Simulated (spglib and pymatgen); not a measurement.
Space group P6/mmm (No. 191); a = 8.987 Å, b = 8.987 Å, c = 3.828 Å, α = 90.00°, β = 90.00°, γ = 120.00°

| atom | site | symmetry | x | y | z |
|---|---|---|---|---|---|
| Tb | 2d | -6m2 | 0.3333 | 0.6667 | 0.5000 |
| Tb | 1a | 6/mmm | 0.0000 | 0.0000 | 0.0000 |
| Ga | 6k | m2m | 0.3159 | 0.3159 | 0.5000 |
| Co | 6l | mm2 | 0.1833 | 0.3665 | 0.0000 |
| Co | 3f | mmm | 0.0000 | 0.5000 | 0.0000 |

Problem. Compute the powder pattern for Ag Kα radiation (λ = 0.560885 Å).

Solution. Simulated powder pattern, Ag Kα, λ = 0.560885 Å (kinematic, ideal powder, no thermal factors, no anomalous dispersion; the 30 strongest lines at most, above 1 %, up to 2θ = 30°):

```json
[
 {"2θ (°)": "9.37", "I/Imax (%)": "32", "hkl": "(1 0 -1 1)"},
 {"2θ (°)": "11.05", "I/Imax (%)": "4.9", "hkl": "(1 1 -2 1)"},
 {"2θ (°)": "11.80", "I/Imax (%)": "44", "hkl": "(2 0 -2 1)"},
 {"2θ (°)": "12.41", "I/Imax (%)": "67", "hkl": "(3 0 -3 0)"},
 {"2θ (°)": "13.81", "I/Imax (%)": "73", "hkl": "(2 1 -3 1)"},
 {"2θ (°)": "14.34", "I/Imax (%)": "56", "hkl": "(2 2 -4 0)"},
 {"2θ (°)": "15.01", "I/Imax (%)": "100", "hkl": "(3 0 -3 1)"},
 {"2θ (°)": "16.64", "I/Imax (%)": "38", "hkl": "(2 2 -4 1)"},
 {"2θ (°)": "16.85", "I/Imax (%)": "43", "hkl": "(0002)"},
 {"2θ (°)": "17.16", "I/Imax (%)": "8.3", "hkl": "(3 1 -4 1)"},
 {"2θ (°)": "18.07", "I/Imax (%)": "5.8", "hkl": "(3 2 -5 0)"},
 {"2θ (°)": "18.61", "I/Imax (%)": "5.1", "hkl": "(4 0 -4 1)"},
 {"2θ (°)": "19.96", "I/Imax (%)": "9.7", "hkl": "(3 2 -5 1)"},
 {"2θ (°)": "20.98", "I/Imax (%)": "32", "hkl": "(3 0 -3 2)"},
 {"2θ (°)": "21.58", "I/Imax (%)": "18", "hkl": "(3 3 -6 0)"},
 {"2θ (°)": "22.19", "I/Imax (%)": "31", "hkl": "(2 2 -4 2)"},
 {"2θ (°)": "22.43", "I/Imax (%)": "21", "hkl": "(5 0 -5 1)"},
 {"2θ (°)": "23.20", "I/Imax (%)": "19", "hkl": "(3 3 -6 1)"},
 {"2θ (°)": "23.57", "I/Imax (%)": "11", "hkl": "(4 2 -6 1)"},
 {"2θ (°)": "24.66", "I/Imax (%)": "13", "hkl": "(5 1 -6 1)"},
 {"2θ (°)": "24.81", "I/Imax (%)": "4.2", "hkl": "(3 2 -5 2)"},
 {"2θ (°)": "24.97", "I/Imax (%)": "29", "hkl": "(6 0 -6 0)"},
 {"2θ (°)": "25.32", "I/Imax (%)": "3.6", "hkl": "(4 3 -7 0)"},
 {"2θ (°)": "26.72", "I/Imax (%)": "6.3", "hkl": "(4 3 -7 1)"},
 {"2θ (°)": "26.75", "I/Imax (%)": "4.3", "hkl": "(2 0 -2 3)"},
 {"2θ (°)": "27.51", "I/Imax (%)": "17", "hkl": "(3 3 -6 2)"},
 {"2θ (°)": "27.72", "I/Imax (%)": "9.2", "hkl": "(2 1 -3 3)"},
 {"2θ (°)": "28.35", "I/Imax (%)": "14", "hkl": "(3 0 -3 3)"},
 {"2θ (°)": "28.91", "I/Imax (%)": "5.3", "hkl": "(4 4 -8 0)"},
 {"2θ (°)": "29.28", "I/Imax (%)": "5.6", "hkl": "(2 2 -4 3)"}
]
```

The structure is the DFT-relaxed one (GGA, GGA+U or r2SCAN) of Materials Project entry mp-644529. (spglib and pymatgen; tolerance 0.01 Å.)
